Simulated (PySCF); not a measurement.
Gas-phase reaction: 2 WO₂(OH)₂ + 2 O ⇌ W₂O₆ + 2 H₂O₂

Energies from PySCF (xtb for GFN2), thermal terms from the rigid-rotor harmonic-oscillator model, ideal gas at 1 bar. S°(298 K) at PBE0/def2-TZVP differs from the NASA 1993 table for H₂O₂ (-8 J/mol/K); whether the harmonic model or the table's entry is off was not settled. † marks an energy on the PBE0/def2-TZVP geometry and frequencies; other levels use their own. MP2 freezes the core. Open shells (unrestricted): O (multiplicity 3, electronic degeneracy 9); the rest are closed-shell singlets. GFN2 has no spin-polarisation term. Spin-orbit splitting is ignored; it lowers the true energy and changes the entropy of O. W: scalar-relativistic def2 core potential, no spin-orbit coupling. No R ln 2 is added for the mirror-image form of WO₂(OH)₂, H₂O₂. W₂O₆: computed as isolated molecules; such fragments, hydroxides, amides, oligomers or adducts are transient or little studied in the gas. MP2 isn't extrapolated to the basis-set limit; its ΔH°(298 K) is -101.3 kJ in def2-SVP and -160.9 kJ in def2-TZVPP. The harmonic model lacks anharmonicity and excited electronic states, which grow with temperature; levels with a mode under 35 cm⁻¹ are left out. Internal rotation in H₂O₂ is treated as a harmonic vibration of one conformer, which makes the entropy rough. Soft modes under 120 cm⁻¹ make the harmonic entropy rough for W₂O₆. Warning, point group unlike the PBE0 one: H₂O₂, WO₂(OH)₂ (GFN2-xTB).

| level | ΔE electronic, kJ | ΔH°(298 K), kJ | ΔS°(298 K), J/K | ΔG°(1400 K), kJ |
|---|---|---|---|---|
| GFN2-xTB | -959 | -938 | -143 | -708 |
| M06-2X/def2-TZVP† | -122 | -104 | -148 | 133 |
| MP2/def2-SVP† | -119 | -101 | -148 | 135 |
| MP2/def2-TZVPP† | -179 | -161 | -148 | 76 |
| PBE/def2-SVP | -211 | -196 | -151 | 45 |
| PBE0/def2-QZVP† | -131 | -113 | -148 | 124 |
| PBE0/def2-SVP† | -108 | -91 | -148 | 146 |
| PBE0/def2-TZVP | -127 | -109 | -148 | 128 |
| LDA/def2-TZVP† | -374 | -356 | -148 | -119 |
ΔH° is lowest at GFN2-xTB and highest at PBE0/def2-SVP†. No reference value is set beside these.
